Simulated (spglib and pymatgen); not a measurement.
**Na3Cd structure problem**

```
CELL_PARAMETERS angstrom
      0.00000     3.87624     3.87624
      3.87624     0.00000     3.87624
      3.87624     3.87624     0.00000
ATOMIC_POSITIONS crystal
  Na 0.25000 0.25000 0.25000
  Na 0.75000 0.75000 0.75000
  Na 0.50000 0.50000 0.50000
  Cd 0.00000 0.00000 0.00000
```

Problem. Give the reciprocal lattice vectors (with 2π) and the volume of the Brillouin zone.

Solution. rows in 1/Å:
```
-0.8105   0.8105   0.8105
 0.8105  -0.8105   0.8105
 0.8105   0.8105  -0.8105
```

Zone volume 2.129 Å⁻³.

Problem. How many irreducible k-points remain of a Γ-centred 10×10×10 mesh, with time reversal?

Solution. 47 of 1000.

Coordinates from mp-1186024 of the Materials Project (computed, not measured). By spglib and pymatgen, symprec 0.01 Å.
